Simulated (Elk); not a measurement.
A self-consistent single point of Hf (P-3m1, 2 atoms in the cell) with Elk.

Method: PBE, all-electron FP-LAPW, Elk's shipped species files, default APW+lo basis run with Elk.

```xyz
2
Lattice="1.6030 -2.7764 0.0000 1.6030 2.7764 0.0000 0.0000 0.0000 5.0752" Properties=species:S:1:pos:R:3 pbc="T T T"
Hf     1.6030     0.9255     1.3188
Hf     1.6030    -0.9255     3.8064
```

Reference input (self-consistent single point, DFT, PBE, all-electron FP-LAPW, Elk's shipped species files, default APW+lo basis): xctype = 20; swidth = 0.00367493 Ha; ngridk = 7 7 4; rmtscf = 0.99; maxscl = 100. This run's input differs from it in these lines:

```diff
@@ -10,3 +10,3 @@
 swidth
-  0.00367493
+  0.000734986
 
@@ -31,3 +31,3 @@
 ngridk
-  7 7 4
+  19 19 11
```

Log, with long lists cut:

```
│ Self-consistent loop started │
│ Loop number : 1 │
 total energy                :     -30189.6232609
│ Loop number : 2 │
 total energy                :     -30190.0983944
RMS change in Kohn-Sham potential (target) :   0.1742234700     (  0.1000000000E-05)
Absolute change in total energy (target)   :   0.4751334288     (  0.1000000000E-03)
│ Loop number : 3 │
 total energy                :     -30190.7258801
RMS change in Kohn-Sham potential (target) :   0.1652617954     (  0.1000000000E-05)
Absolute change in total energy (target)   :   0.7462690843     (  0.1000000000E-03)
│ Loop number : 4 │
   [... lines left out ...]
Absolute change in total energy (target)   :   0.3756072074E-03 (  0.1000000000E-03)
│ Loop number : 15 │
 total energy                :     -30195.8870602
RMS change in Kohn-Sham potential (target) :   0.5780229147E-07 (  0.1000000000E-05)
Absolute change in total energy (target)   :   0.1942700874E-03 (  0.1000000000E-03)
│ Loop number : 16 │
 total energy                :     -30195.8870675
RMS change in Kohn-Sham potential (target) :   0.3120516786E-07 (  0.1000000000E-05)
Absolute change in total energy (target)   :   0.5583345410E-04 (  0.1000000000E-03)
Convergence targets achieved

│ Loop number : 17 │

Energies :
 Fermi                       :     0.320985918555
 total energy                :     -30195.8870641

Density of states at Fermi energy :    37.82664010
 (states/Hartree/unit cell)

Estimated indirect band gap :   0.5226409230E-03
 from k-point    216 to k-point    303
Estimated direct band gap   :   0.3612451477E-02
 at k-point    380

Charges :
 core                        :    92.00000000
 valence                     :    52.00000000
 interstitial                :    3.325864125
 muffin-tins (core leakage)
  species :    1 (Hf)
   atom    1                 :    70.33706794     (  0.4098384210E-06)
   atom    2                 :    70.33706794     (  0.4098384210E-06)
 total in muffin-tins        :    140.6741359
 total calculated charge     :    143.9922171
 total charge                :    144.0000000
 error                       :   0.7782932633E-02

│ Self-consistent loop stopped │
```

The run converged in 17 iterations. The count includes the last loop, which Elk runs after its targets are met. Against the reference run the free energy rises by 9.0 meV/atom.

The starting cell has typed, rounded lattice constants, without a prior relaxation at this level. Its lattice was rescaled by up to half a per cent. One atom was moved a little off its site on purpose. Spin-orbit coupling is off. Values depend on the basis (sphere radii, cutoffs, local orbitals), which need not be converged. The log's line on a gap gives a spacing of levels on this mesh, which the program prints for metals too.

Cost on one core of a shared machine: roughly 2 min.
